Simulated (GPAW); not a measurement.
# How 11 slabs and layers screen a field along the normal

A field along the normal induces a dipole p = αE. Dividing α by ε0 and the area gives a length. How does it compare with the thickness of the slab?

**Method.** GPAW 26.7.0, plane waves, PAW setups, PBE, a dipole layer in the vacuum; atoms fixed at places relaxed without an applied field with GPAW; α from a line through fields up to ±0.2 V/Å.

Results:

```
                              slab  outer nuclei apart (Å)  α/(ε0 A) (Å)  difference (Å)  gap on the mesh
                 1T-IrO2 monolayer                    1.84          2.96           +1.13               no
                 2H-VOSe monolayer                    2.71          4.46           +1.74               no
                 1T-GeS2 monolayer                    2.79          4.73           +1.93              yes
                 1T-BiSI monolayer                    3.52          5.45           +1.93              yes
          H-GeGe-H chair monolayer                    3.86          3.83           −0.03              yes
             V2NO2 MXene monolayer                    4.40          5.48           +1.09               no
                        Si/Rh(110)                    6.72          9.63           +2.91               no
                         C/Au(110)                    6.86          9.37           +2.50               no
Bi2Te2Se quintuple layer monolayer                    7.28          9.62           +2.35              yes
                        Cl/Ni(100)                    7.54         10.09           +2.56               no
                NbSi2As4 monolayer                   10.03         12.17           +2.14               no
```

**Answer.** The polarisable thickness runs from 2.96 to 12.17 Å. In the 7 slabs without a gap it exceeds the distance between the outer nuclei by 1.09 to 2.91 Å; for a full screen half of that is the mean height of the two image planes over the outer atoms. In the 4 gapped layers the excess is −0.03 to +2.35 Å. A dielectric of thickness t gives t(1 − 1/ε). By hand for NbSi2As4 monolayer: a field of 0.1 V/Å induces ε0 × 0.1 V/Å × 12.17 Å = 6.73×10⁻³ e Å per Å² of area, and a potential step of 1.22 V.

**Limits.** This is the electronic response alone; ions that move would add to it in polar layers. A slab counts as gapped where its nearest levels on the mesh lie over 0.4 eV apart, which misjudges narrow gaps and semimetals. Only 4 of the runs were spin-polarised; the others may miss a magnetic state. Spin-polarised runs started from parallel moments; another order may lie lower. Layers with unlike faces were relaxed with their cell in a fully periodic cell without the dipole layer, so their atoms felt a small spurious field. A layer with an odd electron count is metallic without spin polarisation whatever its true state.

Measured cost of this study's runs, whether or not they are used above (GPAW), on shared hosts:

| run | level | formula | atoms | k-mesh | cutoff | hardware | runs | wall time |
| --- | --- | --- | --- | --- | --- | --- | --- | --- |
| relaxation | PBE | IrO2; Bi2Te2Se | 3 to 5 | 9×9 to 12×12 | 600 eV | 1 thread of Intel Xeon at 2.60GHz (Ice Lake) | 2 | 5.1 to 7.4 min each |
| whole script | PBE | IrO2; Bi2Te2Se | 3 to 5 | 9×9 to 12×12 | 400 eV to 500 eV | 1 thread of Intel Xeon at 2.60GHz (Ice Lake) | 16 | 28 s to 2.2 min each |
| relaxation | PBE, spin-polarised | VSeO; Ni4Cl; NbSi2As4 | 3 to 7 | 9×9 to 13×13 | 400 eV to 600 eV | 1 thread of Arm Neoverse V1 | 3 | 14 to 63 min each |
| whole script | PBE, spin-polarised | VSeO; Ni4Cl; NbSi2As4 | 3 to 7 | 9×9 to 13×13 | 400 eV to 500 eV | 1 thread of Arm Neoverse V1 | 24 | 71 s to 55 min each |
| relaxation | PBE | various | 3 to 6 | 9×9 to 8×12 | 400 eV to 600 eV | 1 thread of Arm Neoverse V1 | 4 | 3.5 to 83 min each |
| whole script | PBE | various | 3 to 6 | 9×9 to 8×12 | 400 eV to 500 eV | 1 thread of Arm Neoverse V1 | 32 | 11 s to 14 min each |
| relaxation | PBE | BiSI | 3 | 9×9 | 600 eV | 1 thread of Intel Xeon Platinum 8488C (Sapphire Rapids) | 1 | 5.3 min |
| whole script | PBE | BiSI | 3 | 9×9 | 400 eV | 1 thread of Intel Xeon Platinum 8488C (Sapphire Rapids) | 8 | 17 to 44 s each |
| relaxation | PBE, spin-polarised | V2NO2 | 5 | 12×12 | 600 eV | 1 thread of Intel Xeon Platinum 8259CL at 2.50GHz (Skylake/Cascade Lake) | 1 | 36 min |
| whole script | PBE, spin-polarised | V2NO2 | 5 | 12×12 | 500 eV | 1 thread of Intel Xeon Platinum 8259CL at 2.50GHz (Skylake/Cascade Lake) | 8 | 2.6 to 31 min each |

[Logs are printed without paths, hosts, clocks, repeated set-up lines and the standing remarks that a program may print on its own settings, such as how far it seeks lower states.]
